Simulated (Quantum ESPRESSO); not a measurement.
## Habitual settings against a tight run: Y2Mg (P1, 6 atoms in the cell)

Self-consistent single point.

```
Y2Mg
1.0
    6.40205    -2.61862     0.00000
    6.40205     2.61862     0.00000
    0.00000     0.00000     5.23577
Y Mg
4 2
Cartesian
  8.33953  -1.31468   3.87594
  4.42580   1.34810   1.25996
  8.38310   1.36245   1.41690
  4.50981  -1.38593   3.95507
  6.33314   1.20418   3.95671
  6.42089  -1.21412   1.24272
```

Level of theory: PBEsol, GBRV 1.5 ultrasoft (PBESOL) pseudopotentials (plane waves; Quantum ESPRESSO).

Base settings: ecutwfc = 40 Ry; ecutrho = 320 Ry; occupations = smearing; smearing = fd; degauss = 0.0073499 Ry; potentials = {Y: y_pbesol_v1.4.uspp.F.UPF, Mg: mg_pbesol_v1.4.uspp.F.UPF}; K_POINTS = automatic 3 3 3 0 0 0; conv_thr = 1e-10 Ry.

Tight run (finer mesh or higher cutoff; not a proven limit): ecutwfc: 40 Ry → 56 Ry; ecutrho: 320 Ry → 448 Ry; conv_thr: 1e-10 Ry → 7.3e-11 Ry; K_POINTS: automatic 3 3 3 0 0 0 → automatic 5 5 5 0 0 0. It gave Fermi level (on the code's own zero) 8.41 eV; pressure -1.24 GPa; largest force (vector length) 0.586 eV/Å.

Quick runs, as changes from the base:
- A: the base itself
- B: ecutwfc: 40 Ry → 24 Ry; ecutrho: 320 Ry → 192 Ry; degauss: 0.0073499 Ry → 0.0099958 Ry; conv_thr: 1e-10 Ry → 7.3e-05 Ry; K_POINTS: automatic 3 3 3 0 0 0 → automatic 1 1 1 0 0 0
- C: ecutwfc: 40 Ry → 32 Ry; ecutrho: 320 Ry → 256 Ry; K_POINTS: automatic 3 3 3 0 0 0 → automatic 2 2 2 0 0 0
- D: ecutwfc: 40 Ry → 24 Ry; ecutrho: 320 Ry → 192 Ry; K_POINTS: automatic 3 3 3 0 0 0 → automatic 3 3 3 1 1 1

Energies are extrapolated to zero smearing width, which holds to low order in the width alone (under cold and Methfessel-Paxton smearing the free energy itself is taken).

Dashes: pressure of B, not trusted under this conv_thr with d or f elements; time of B, under 30 s.

The count of work is k-points × plane waves × bands × iterations; it is no time. Core times come from one kind of shared machine and are given to one figure; runs under 30 s give none.

The starting cell comes from a database of computed structures (which also holds hypothetical and non-ambient phases and stackings), without a prior relaxation at this level. Its atoms were displaced at random from the sites of space group no. 63. Without a gap this mesh is coarse (it stands for a supercell whose shortest vector is 16 Å).

```csv
run,energy less tight (meV/atom),pressure less tight (GPa),largest miss in a force vector (eV/Å),count of work / tight,core time / tight (rough)
A,9.7,0.10,0.018,0.13,0.2
B,209.1,–,0.539,0.0022,–
C,111.7,-0.85,0.232,0.055,0.10
D,543.1,-17.21,0.027,0.062,0.08
```

Among the runs at the tight run's level, the energy misses run from 9.7 to 543.1 meV/atom.

Left out of this page: 2 runs of the series outside the window shown, repeating another row's setting, or not comparable.
